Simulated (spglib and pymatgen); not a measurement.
Simulated powder pattern, Cu Kα1, λ = 1.54056 Å (kinematic, ideal powder, no thermal factors, no anomalous dispersion; the 14 strongest lines at most, above 1 %, up to 2θ = 90°):

```json
[
 {"2θ (°)": "23.57", "I/Imax (%)": "35"},
 {"2θ (°)": "27.15", "I/Imax (%)": "35"},
 {"2θ (°)": "27.43", "I/Imax (%)": "30"},
 {"2θ (°)": "27.66", "I/Imax (%)": "27"},
 {"2θ (°)": "27.95", "I/Imax (%)": "27"},
 {"2θ (°)": "28.48", "I/Imax (%)": "35"},
 {"2θ (°)": "31.79", "I/Imax (%)": "100"},
 {"2θ (°)": "32.60", "I/Imax (%)": "45"},
 {"2θ (°)": "33.98", "I/Imax (%)": "28"},
 {"2θ (°)": "35.65", "I/Imax (%)": "26"},
 {"2θ (°)": "38.17", "I/Imax (%)": "30"},
 {"2θ (°)": "44.13", "I/Imax (%)": "21"},
 {"2θ (°)": "45.55", "I/Imax (%)": "41"},
 {"2θ (°)": "46.51", "I/Imax (%)": "33"}
]
```

### Question
Pick the candidate that matches the pattern.
A) InCuSeS, I2₁2₁2₁ (No. 24), a = 5.7008 Å, b = 5.7263 Å, c = 11.4710 Å, α = β = γ = 90.00°
B) La2CuBiS5, Pnma (No. 62), a = 12.0305 Å, b = 3.9996 Å, c = 17.0612 Å, α = β = γ = 90.00°
C) Zn2InCuS4, I-42m (No. 121), a = b = 5.5092 Å, c = 11.0269 Å, α = β = γ = 90.00°
D) La2InCuS5, Pnma (No. 62), a = 11.6054 Å, b = 3.9796 Å, c = 16.9196 Å, α = β = γ = 90.00°

### Answer
D, La2InCuS5, Pnma (No. 62), a = 11.6054 Å, b = 3.9796 Å, c = 16.9196 Å, α = β = γ = 90.00°

Other candidates: Zn2InCuS4, DFT-relaxed, Materials Project mp-1215696; InCuSeS, DFT-relaxed, Materials Project mp-1224400; La2CuBiS5, DFT-relaxed, Materials Project mp-1195675.

The structure is the DFT-relaxed one (GGA, GGA+U or r2SCAN) of Materials Project entry mp-1224037. (spglib and pymatgen; tolerance 0.01 Å.)
